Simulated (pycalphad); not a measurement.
CALPHAD calculation (pycalphad, COST 507 light-alloy database (1999)), 1 atm. No gas phase is included, though pure Al would boil below 2777 °C. The data set is of 1999 and partly superseded. Kinetics are ignored, which matters at the lower temperatures.

## W-22.6Al (at.%): equilibrium cooling sequence

```json
[
 {"T (°C)": "1652.5", "phases above": "BCC_A2 + LIQUID", "phases below": "AL2W + BCC_A2"},
 {"T (°C)": "1329.4", "phases above": "AL2W + BCC_A2", "phases below": "AL7W3 + BCC_A2"},
 {"T (°C)": "1306.9", "phases above": "AL7W3 + BCC_A2", "phases below": "AL77W23 + BCC_A2"},
 {"T (°C)": "1297.9", "phases above": "AL77W23 + BCC_A2", "phases below": "AL4W + BCC_A2"}
]
```

Changes were sought between steps of 100 K, so a narrower field can be missed. At the top of the range, 2777 °C, the alloy is not yet fully liquid: it holds BCC_A2 + LIQUID.

Database names, with the compositions (at.%) that they take in these runs: AL2W: Al 67 W 33; AL4W: Al 80 W 20. BCC_A2 is bcc.
